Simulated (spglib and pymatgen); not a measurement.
Space group P-1 (No. 2); a = 6.829 Å, b = 7.675 Å, c = 8.052 Å, α = 113.61°, β = 110.10°, γ = 95.21°

| atom | site | symmetry | x | y | z |
|---|---|---|---|---|---|
| Cd | 2i | 1 | 0.4276 | 0.2358 | 0.1253 |
| H | 2i | 1 | 0.8677 | 0.4346 | 0.0964 |
| H | 2i | 1 | 0.3600 | 0.0764 | 0.5657 |
| H | 2i | 1 | 0.1040 | 0.2467 | 0.3754 |
| H | 2i | 1 | 0.3800 | 0.6601 | 0.4475 |
| H | 2i | 1 | 0.2011 | 0.7287 | 0.5295 |
| H | 2i | 1 | 0.0207 | 0.1953 | 0.8078 |
| P | 2i | 1 | 0.8891 | 0.2405 | 0.0326 |
| P | 2i | 1 | 0.3085 | 0.2522 | 0.6608 |
| O | 2i | 1 | 0.2494 | 0.2469 | 0.8258 |
| O | 2i | 1 | 0.6925 | 0.1174 | 0.0236 |
| O | 2i | 1 | 0.1092 | 0.2453 | 0.1760 |
| O | 2i | 1 | 0.1256 | 0.8314 | 0.1848 |
| O | 2i | 1 | 0.6446 | 0.2657 | 0.4317 |
| O | 2i | 1 | 0.5046 | 0.5776 | 0.2770 |
| O | 2i | 1 | 0.0898 | 0.2484 | 0.4984 |

Problem. Do the factor-group analysis of the Γ-point phonons.

Solution. Point group -1, 32 atoms in the primitive cell, 96 modes. Γ = 48Ag + 48Au. Acoustic: 3Au. IR active: 45Au. Raman active: 48Ag. Silent: none. (Labels as in phonopy's character tables, standard setting.)

Problem. State what symmetry allows for the dielectric, piezoelectric and elastic tensors.

Solution. Point group: -1
Centre of inversion: yes
Chiral (Sohncke) group: no
Spontaneous polarisation: forbidden
Dielectric tensor: 6 independent; non-zero ε11, ε22, ε33, ε23, ε13, ε12
Piezoelectric tensor: all zero
Elastic tensor: 21 independent; non-zero C11, C12, C13, C14, C15, C16, C22, C23, C24, C25, C26, C33, C34, C35, C36, C44, C45, C46, C55, C56, C66

(Cartesian frame: a along x, b in the xy plane; Voigt indices.)

Coordinates from mp-24407 of the Materials Project (computed, not measured). Analysis: spglib and pymatgen, 0.01 Å.
